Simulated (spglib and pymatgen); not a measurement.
**TbZn in Pm-3m**

```cif
data_TbZn
_chemical_formula_sum 'Tb1 Zn1'
_space_group_name_H-M_alt 'Pm-3m'
_space_group_IT_number 221
_space_group_name_Hall '-P 4 2 3'
_cell_length_a 3.56257
_cell_length_b 3.56257
_cell_length_c 3.56257
_cell_angle_alpha 90.000
_cell_angle_beta 90.000
_cell_angle_gamma 90.000
loop_
_atom_site_label
_atom_site_type_symbol
_atom_site_symmetry_multiplicity
_atom_site_Wyckoff_symbol
_atom_site_fract_x
_atom_site_fract_y
_atom_site_fract_z
_atom_site_occupancy
Tb1 Tb 1 a 0.00000 0.00000 0.00000 1
Zn1 Zn 1 b 0.50000 0.50000 0.50000 1
```

What layers does a cut along (211) meet, and what is the surface unit cell?

Surface mesh 5.038 Å × 6.171 Å, angle 90.0°, area 31.09 Å². The stacking repeats (up to a lateral shift) every 1.454 Å. Layers (atoms within 0.1 Å grouped), per mesh:

```tsv
layer	height (Å)	atoms	gap to next (Å)
1	0.00	Tb Zn	1.45
```

The structure is the DFT-relaxed one (GGA, GGA+U or r2SCAN) of Materials Project entry mp-836. By spglib and pymatgen, symprec 0.01 Å.
